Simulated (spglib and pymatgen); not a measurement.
Space group P6₃mc (No. 186); a = b = 10.046 Å, c = 6.514 Å, α = β = 90.00°, γ = 120.00°

```
atom  site  symmetry       x       y       z
----  ----  --------  ------  ------  ------
La      6c       .m.  0.0752  0.5376  0.3212
La      2b       3m.  0.6667  0.3333  0.2749
La      6c       .m.  0.2520  0.1260  0.4957
Ni      6c       .m.  0.3753  0.1877  0.0484
```

In the conventional cell, repeated periodically, the La atom at (0.0752, 0.5376, 0.3212) of the first cell is removed; no atom relaxes.

Question: Give the symmetry of the changed crystal and its independent sites.

Answer: Monoclinic, point group m (order 2, from 12), Pearson symbol mS38. Geometry alone; nothing is said of energy. Sites in one of the equivalent settings:

Space group Cm (No. 8); a = 17.4008 Å, b = 10.0463 Å, c = 6.5144 Å, α = β = γ = 90.00°

| atom | site | symmetry | x | y | z |
|---|---|---|---|---|---|
| La | 4b | 1 | 0.2312 | 0.3064 | 0.3212 |
| La | 2a | m | 0.4624 | 0.0000 | 0.8212 |
| La | 4b | 1 | 0.2688 | 0.1936 | 0.8212 |
| La | 2a | m | 0.1667 | 0.5000 | 0.7749 |
| La | 2a | m | 0.3333 | 0.0000 | 0.2749 |
| La | 4b | 1 | 0.4370 | 0.3110 | 0.4957 |
| La | 2a | m | 0.3740 | 0.5000 | 0.9957 |
| La | 4b | 1 | 0.0630 | 0.1890 | 0.9957 |
| La | 2a | m | 0.1260 | 0.0000 | 0.4957 |
| Ni | 2a | m | 0.1877 | 0.0000 | 0.0484 |
| Ni | 4b | 1 | 0.0938 | 0.2815 | 0.5484 |
| Ni | 4b | 1 | 0.4062 | 0.2185 | 0.0484 |
| Ni | 2a | m | 0.3123 | 0.5000 | 0.5484 |

The structure is the DFT-relaxed one (GGA, GGA+U or r2SCAN) of Materials Project entry mp-573855. (spglib and pymatgen; tolerance 0.01 Å.)
